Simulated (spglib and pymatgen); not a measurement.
The cell below is in an arbitrary setting: basis, origin, orientation and order of atoms are not standard.

```xyz
10
Lattice="0.0000 0.0000 8.0514 0.0000 -4.0257 4.0257 4.0257 -4.0257 0.0000" Properties=species:S:1:pos:R:3 pbc="T T T"
Co     1.6592    -3.4451     7.5885
F      3.6003    -7.4708    11.6142
F      1.6592    -5.3862     7.5885
F      1.6592    -3.4451     9.5296
F      3.7437    -7.4708     7.5885
F      1.6592    -3.4451     5.6474
F      1.6592    -5.5297    11.6142
K      3.6720    -5.4579     9.6013
K      3.6720    -5.4579     5.5756
Li     1.6592    -3.4451     3.5628
```

### Question
What is the symmetry of this crystal? Give space group, standard cell and sites.

### Answer
Cubic, point group m-3m, Pearson symbol cF40; the primitive cell holds 10 atoms. Sites, in one of the equivalent choices of origin:

Space group Fm-3m (No. 225); a = 8.051 Å, b = 8.051 Å, c = 8.051 Å, α = 90.00°, β = 90.00°, γ = 90.00°

```csv
atom,site,symmetry,x,y,z
K,8c,-43m,0.2500,0.2500,0.2500
Li,4b,m-3m,0.5000,0.5000,0.5000
Co,4a,m-3m,0.0000,0.0000,0.0000
F,24e,4m.m,0.0000,0.0000,0.2411
```

The structure is the DFT-relaxed one (GGA, GGA+U or r2SCAN) of Materials Project entry mp-1111150. Analysis: spglib and pymatgen, 0.01 Å.
